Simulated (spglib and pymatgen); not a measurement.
Space group C2/m (No. 12); a = 12.2511 Å, b = 5.5945 Å, c = 7.4269 Å, α = 90.00°, β = 107.96°, γ = 90.00°

| atom | site | symmetry | x | y | z |
|---|---|---|---|---|---|
| Er | 4i | m | 0.3027 | 0.0000 | 0.1407 |
| Er | 4i | m | 0.3144 | 0.0000 | 0.6771 |
| Er | 2a | 2/m | 0.0000 | 0.0000 | 0.0000 |
| Re | 4h | 2 | 0.5000 | 0.2860 | 0.5000 |
| O | 4i | m | 0.0019 | 0.0000 | 0.2917 |
| O | 8j | 1 | 0.3334 | 0.2459 | 0.4140 |
| O | 4i | m | 0.4991 | 0.0000 | 0.3199 |
| O | 8j | 1 | 0.1538 | 0.2521 | 0.0727 |

**Question.** Decompose the zone-centre vibrations into irreducible representations and say which are IR or Raman active.

**Answer.** Point group 2/m, 19 atoms in the primitive cell, 57 modes. Γ = 15Ag + 12Bg + 12Au + 18Bu. Acoustic: Au + 2Bu. IR active: 11Au + 16Bu. Raman active: 15Ag + 12Bg. Silent: none. (Labels as in phonopy's character tables, standard setting.)

The structure is the DFT-relaxed one (GGA, GGA+U or r2SCAN) of Materials Project entry mp-1213202. By spglib and pymatgen, symprec 0.01 Å.
